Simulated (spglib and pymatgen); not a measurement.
An unreduced description of a crystal follows.

```
Dy(SiRu)2
1.0
   -0.25618    -4.84718    -8.18869
    3.29703     2.36577    -7.03649
    1.69030     0.25549     5.32884
Dy Ru Si
2 4 4
Cartesian
  3.06362  -0.88253  -3.78862
  0.44186  -4.61675  -7.02914
  0.84354  -4.08918 -10.12048
  0.97163  -1.66559  -6.02613
  3.33721  -2.77855 -10.97430
  3.46530  -0.35496  -6.87996
  3.15782   0.89983  -0.77756
  0.53606  -2.83439  -4.01808
  0.60384  -1.55193  -1.85152
  2.96942  -2.66489  -6.79969
```

Reduce this cell to its standard setting and name the space group.

Tetragonal, point group 4/mmm, Pearson symbol tI10; the primitive cell holds 5 atoms. Sites, in one of the equivalent choices of origin:

Space group I4/mmm (No. 139); a = 4.163 Å, b = 4.163 Å, c = 9.519 Å, α = 90.00°, β = 90.00°, γ = 90.00°

| atom | site | symmetry | x | y | z |
|---|---|---|---|---|---|
| Dy | 2a | 4/mmm | 0.0000 | 0.0000 | 0.0000 |
| Si | 4e | 4mm | 0.0000 | 0.0000 | 0.3677 |
| Ru | 4d | -4m2 | 0.0000 | 0.5000 | 0.2500 |

Structure: Materials Project mp-4177, relaxed with DFT. Analysis: spglib and pymatgen, 0.01 Å.
